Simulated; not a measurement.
A set of related cells and their band gap.

Cell A: a sheet of composition Si2 laid out as a (111) plane of Si (diamond, Fd-3m), 2 atoms, hexagonal cell of 3.87 Å (13.0 Å²), symmetry P-3m1, 0.4 Å thick under 16 Å of vacuum, in-plane vectors held at the crystal's; planes from bottom to top: Si2; all atoms within 0.5 Å of the crystal's sites, in a cell too small to show a reconstruction, which faces of such crystals often take at lower energy; a model cell; spin state with PBE: run without spin, k-point mesh 9×9×1.
```yaml
crystal:
  lattice:
    - [3.86787, 0.00000, 0.00000]
    - [-1.93393, 3.34967, 0.00000]
    - [0.00000, 0.00000, 16.44975]
  atoms:
    - { symbol: Si, position: [0.33333, 0.66667, 0.51367] }
    - { symbol: Si, position: [0.66667, 0.33333, 0.48633] }
```

Cell B: Si (diamond, Fd-3m), 2 atoms in the cell, a perfect crystal on lattice vectors that match the other cells', k-point mesh 9×9×9 on the run's own vectors.

All numbers come from an electronic-structure code, plane waves with PAW, the program's default PAW set, cutoff 420 eV, 500 eV for r2SCAN. The structures are at rest with PBE, within the held lattices; other levels are single points on them. Neutral cells; Fermi-Dirac smearing of at most 0.05 eV in the solids, energies taken to zero width. The lattices are those relaxed with PBE or held as stated, so at other levels the solids can be strained, which adds to the spread. A dispersion term ran beside these levels; it doesn't touch the electrons. Gaps are highest filled to lowest empty Kohn-Sham level on the run's k-point mesh, states of defects and surfaces included; edges off the mesh make the true gap smaller, and under 0.08 eV counts as none.

Problem. Predict the band gap (eV) of each cell with r2SCAN.

Solution. 
| system | r2SCAN |
|---|---|
| A | none |
| B | 0.81 |

With r2SCAN the value of B exceeds that of A by 0.81 eV.

Problem. Does the picture change with the functional?

Solution. 
| cell | PBE |
|---|---|
| A | none |
| B | 0.62 |

With PBE the value of B exceeds that of A by 0.62 eV.
